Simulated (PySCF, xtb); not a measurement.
CH5AlAsFO, SMILES [AsH2][Al]([O]C)[F].

GFN2-xTB in xtb 6.7.1 at its own geometry gives an orbital gap of 4.08 eV and a dipole moment of 2.15 D.

Geometry optimised at B3LYP-D3(BJ)/def2-SVP. The structure was generated by enumeration; whether it is a known compound was not checked. One conformer was computed; it need not be the lowest.

Q: What does PBE/def2-TZVP (PySCF) give? (An estimate is asked for; the answer gives what the named calculation found.)

A: gap 5.16 eV (levels -6.62 and -1.46 eV), dipole 1.15 D.
